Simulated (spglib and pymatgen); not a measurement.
```cif
data_Ni2O12Pr4Pt2
_chemical_formula_sum 'Pr4 Ni2 Pt2 O12'
_space_group_name_H-M_alt 'P21/c'
_space_group_IT_number 14
_space_group_name_Hall '-P 2ybc'
_cell_length_a 5.51601
_cell_length_b 5.80502
_cell_length_c 9.61980
_cell_angle_alpha 90.000
_cell_angle_beta 124.925
_cell_angle_gamma 90.000
loop_
_atom_site_label
_atom_site_type_symbol
_atom_site_symmetry_multiplicity
_atom_site_Wyckoff_symbol
_atom_site_fract_x
_atom_site_fract_y
_atom_site_fract_z
_atom_site_occupancy
Pr1 Pr 4 e 0.26834 0.43521 0.25062 1
Ni1 Ni 2 d 0.50000 0.00000 0.50000 1
Pt1 Pt 2 a 0.00000 0.00000 0.00000 1
O1 O 4 e 0.15004 0.03047 0.24925 1
O2 O 4 e 0.24631 0.70481 0.05220 1
O3 O 4 e 0.35115 0.19938 0.05043 1
```

Question: With the formal charges Pr +3, Ni +2, Pt +4, O -2, give the electrostatic site potentials and the Ewald energy per formula unit.

Answer: Ewald energy -330.96 eV per Pr2NiPtO6 (-31933 kJ/mol). Potentials: Pr (4e) -28.66 V, Ni (2d) -28.16 V, Pt (2a) -41.71 V, O (4e at 0.150, 0.030, 0.249) 22.42 V, O (4e at 0.246, 0.705, 0.052) 22.10 V, O (4e at 0.351, 0.199, 0.050) 22.19 V (zero of potential: the cell average). This is the point-charge term alone, without repulsion, polarisation or covalency.

Structure: Materials Project mp-1209764, relaxed with DFT. Worked out with spglib and pymatgen to 0.01 Å.
